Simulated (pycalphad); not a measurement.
An equivalent pycalphad script:

```python
from pycalphad import Database, equilibrium, calculate, variables as v
import numpy as np
db = Database('COST507.tdb')
comps = ['AL', 'MG', 'CR', 'VA']
phases = ['AL11CR2', 'AL13CR2', 'AL4CR', 'AL8CR5_H', 'AL8CR5_L', 'AL9CR4_H', 'AL9CR4_L', 'ALCR2', 'ALMG_BETA', 'ALMG_EPS', 'ALMG_GAMMA', 'BCC_A2', 'FCC_A1', 'HCP_A3', 'LIQUID']
eq = equilibrium(db, comps, phases, {v.X('MG'): 0.0325, v.X('CR'): 0.0768, v.T: np.arange(1650, 349, -50), v.P: 101325, v.N: 1}, output=['HM', 'SM'])
```

CALPHAD calculation (pycalphad, COST 507 light-alloy database (1999)), 1 atm. No gas phase is included, though pure Mg would boil below 1650 K. These are 1990s assessments: newer ones move some temperatures and phases. The system is extrapolated from its subsystems; higher-order compounds may be missing. Phase fractions are per mole of atoms. Diffusion is slow at the low end, where real alloys seldom reach equilibrium.

Results at three of the temperatures:

```
T = 1550.00 K, P = 101325 Pa, N = 1 mol of atoms
G = -93437 J/mol, H = 46935 J/mol, S = 90.56 J/(mol K)  (SER reference)
chemical potentials (J/mol): Al -89459, Mg -126963, Cr -125382
phase             fraction      x(Al)      x(Mg)      x(Cr)
LIQUID              1.0000     0.8907     0.0325     0.0768
```

```
T = 950.00 K, P = 101325 Pa, N = 1 mol of atoms
G = -45581 J/mol, H = 16165 J/mol, S = 65.00 J/(mol K)  (SER reference)
chemical potentials (J/mol): Al -39669, Mg -66661, Cr -105230
phase             fraction      x(Al)      x(Mg)      x(Cr)
AL13CR2             0.5733     0.8667       none     0.1333
LIQUID              0.4267     0.9230     0.0762   0.000843
```

```
T = 450.00 K, P = 101325 Pa, N = 1 mol of atoms
G = -20020 J/mol, H = -2796 J/mol, S = 38.27 J/(mol K)  (SER reference)
chemical potentials (J/mol): Al -13679, Mg -21565, Cr -92911
phase             fraction      x(Al)      x(Mg)      x(Cr)
AL13CR2             0.5760     0.8667       none     0.1333
FCC_A1              0.3701     0.9688     0.0312   2.76e-06
ALMG_BETA           0.0539     0.6114     0.3886       none
```

Changes of the phase set, refined by bisection:

| T (K) | phases above | phases below |
|---|---|---|
| 1247.3 | liquid | AL4CR + liquid |
| 1183.4 | AL4CR + liquid | AL11CR2 + AL4CR + liquid |
| 1178.7 | AL11CR2 + AL4CR + liquid | AL11CR2 + liquid |
| 991.5 | AL11CR2 + liquid | AL11CR2 + AL13CR2 + liquid |
| 982.1 | AL11CR2 + AL13CR2 + liquid | AL13CR2 + liquid |
| 899.2 | AL13CR2 + liquid | AL13CR2 + fcc + liquid |
| 822.9 | AL13CR2 + fcc + liquid | AL13CR2 + fcc |
| 574.7 | AL13CR2 + fcc | AL13CR2 + ALMG_BETA + fcc |

Database names, with the compositions (at.%) that they take in these runs: AL4CR: Al 80 Cr 20; AL11CR2: Al 85 Cr 15; AL13CR2: Al 87 Cr 13; ALMG_BETA: Al 61 Mg 39. FCC_A1 is fcc. An entry "none" or "no" means that the model of the phase leaves that element out.
